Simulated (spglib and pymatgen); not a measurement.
## Er$_{2}$CuGe$_{6}$ structure problem

Data:

```cif
data_CuEr2Ge6
_chemical_formula_sum 'Er2 Cu1 Ge6'
_space_group_name_H-M_alt 'P 1'
_space_group_IT_number 1
_cell_length_a 4.08375
_cell_length_b 10.83879
_cell_length_c 10.83879
_cell_angle_alpha 21.536
_cell_angle_beta 90.000
_cell_angle_gamma 90.000
loop_
_space_group_symop_operation_xyz
  'x, y, z'
loop_
_atom_site_label
_atom_site_type_symbol
_atom_site_fract_x
_atom_site_fract_y
_atom_site_fract_z
_atom_site_occupancy
Er1 Er 0.00000 0.00500 0.00500 1
Er2 Er 0.00000 0.66880 0.66880 1
Cu1 Cu 0.50000 0.22410 0.22410 1
Ge1 Ge 0.00000 0.28530 0.28530 1
Ge2 Ge 0.00000 0.40240 0.40240 1
Ge3 Ge 0.50000 0.54180 0.54180 1
Ge4 Ge 0.50000 0.11540 0.11540 1
Ge5 Ge 0.50000 0.90310 0.90310 1
Ge6 Ge 0.50000 0.78510 0.78510 1
```

Task: What is the symmetry of this crystal? Give space group, standard cell and sites.

Result: Orthorhombic, point group mm2, Pearson symbol oS18; the primitive cell holds 9 atoms. Sites, in one of the equivalent choices of origin:

Space group Amm2 (No. 38); a = 4.0838 Å, b = 4.0502 Å, c = 21.2959 Å, α = β = γ = 90.00°

```json
[
 {"atom": "Er", "site": "2a", "symmetry": "mm2", "x": "0.0000", "y": "0.0000", "z": "0.9950"},
 {"atom": "Er", "site": "2a", "symmetry": "mm2", "x": "0.0000", "y": "0.0000", "z": "0.3312"},
 {"atom": "Cu", "site": "2b", "symmetry": "mm2", "x": "0.5000", "y": "0.5000", "z": "0.2759"},
 {"atom": "Ge", "site": "2a", "symmetry": "mm2", "x": "0.0000", "y": "0.0000", "z": "0.7147"},
 {"atom": "Ge", "site": "2a", "symmetry": "mm2", "x": "0.0000", "y": "0.0000", "z": "0.5976"},
 {"atom": "Ge", "site": "2b", "symmetry": "mm2", "x": "0.5000", "y": "0.5000", "z": "0.9582"},
 {"atom": "Ge", "site": "2b", "symmetry": "mm2", "x": "0.5000", "y": "0.5000", "z": "0.3846"},
 {"atom": "Ge", "site": "2b", "symmetry": "mm2", "x": "0.5000", "y": "0.5000", "z": "0.5969"},
 {"atom": "Ge", "site": "2b", "symmetry": "mm2", "x": "0.5000", "y": "0.5000", "z": "0.7149"}
]
```

Coordinates from mp-1080743 of the Materials Project (computed, not measured). Worked out with spglib and pymatgen to 0.01 Å.
